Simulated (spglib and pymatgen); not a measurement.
Simulated powder pattern, Co Kα, λ = 1.79026 Å (kinematic, ideal powder, no thermal factors, no anomalous dispersion; the 14 strongest lines at most, above 1 %, up to 2θ = 90°):

```csv
2θ (°),I/Imax (%)
16.73,16
23.44,18
28.88,59
29.00,60
31.31,15
31.39,15
32.95,70
33.82,100
41.48,14
47.94,75
48.74,13
59.82,13
60.09,14
79.21,17
```

Task: To which candidate does the pattern belong?
A) Cs2SnTe4, Pnma (No. 62), a = 12.9200 Å, b = 12.1317 Å, c = 7.8098 Å, α = β = γ = 90.00°
B) Cs3LaI6, P4₂/m (No. 84), a = b = 10.7261 Å, c = 8.8466 Å, α = β = γ = 90.00°
C) CsTlI4, P2₁/c (No. 14), a = 7.6548 Å, b = 19.4686 Å, c = 8.8445 Å, α = γ = 90.00°, β = 105.70°
D) CsSnI3, Pnma (No. 62), a = 8.6778 Å, b = 12.6239 Å, c = 8.7297 Å, α = β = γ = 90.00°

Result: D, CsSnI3, Pnma (No. 62), a = 8.6778 Å, b = 12.6239 Å, c = 8.7297 Å, α = β = γ = 90.00°

Other candidates: Cs3LaI6, DFT-relaxed, Materials Project mp-1188821; Cs2SnTe4, DFT-relaxed, Materials Project mp-28877; CsTlI4, DFT-relaxed, Materials Project mp-28332.

Structure: Materials Project mp-568570, relaxed with DFT. By spglib and pymatgen, symprec 0.01 Å.
